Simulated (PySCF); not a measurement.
B(H)(OMe)(NH2) (CH6BNO), SMILES NBOC. Atoms are numbered in the order given.

```xyz
10

B      0.6741    -0.7169     0.0000
H      1.7386    -1.2873     0.0000
O      0.7069     0.6500     0.0000
C     -0.4682     1.4218     0.0000
H     -1.0890     1.2297     0.8957
H     -0.1911     2.4867     0.0000
H     -1.0890     1.2297    -0.8957
N     -0.5183    -1.4653     0.0000
H     -0.5071    -2.4766     0.0000
H     -1.4510    -1.0711     0.0000
```

The structure is a stationary point at B3LYP-D3(BJ)/def2-SVP. Other conformers were not sampled.

The numbers are results of PySCF with PBE0/pcSseg-1, not measurements.

GIAO shieldings, no solvent; atoms listed in one row are averaged. δ = σ(ref) − σ: ¹¹B against BF3 (σ = 88.8 ppm); ¹H against TMS (σ = 31.56 ppm); ¹⁷O against H2O (σ = 334.2 ppm); ¹³C against TMS (σ = 186.3 ppm); ¹⁵N against NH3 (σ = 267.4 ppm), references at their B3LYP-D3(BJ)/def2-TZVP geometries, non-relativistic.

Computed chemical shifts:
| nucleus | atoms | count | δ (ppm) |
|---|---|---|---|
| ¹¹B | B1 | 1 | 14.2 |
| ¹H | H2 | 1 | 4.47 |
| ¹H | H5, H6, H7 | 3 | 3.81 |
| ¹H | H9 | 1 | 3.03 |
| ¹H | H10 | 1 | 2.84 |
| ¹⁷O | O3 | 1 | 93.0 |
| ¹³C | C4 | 1 | 52.6 |
| ¹⁵N | N8 | 1 | 78.9 |
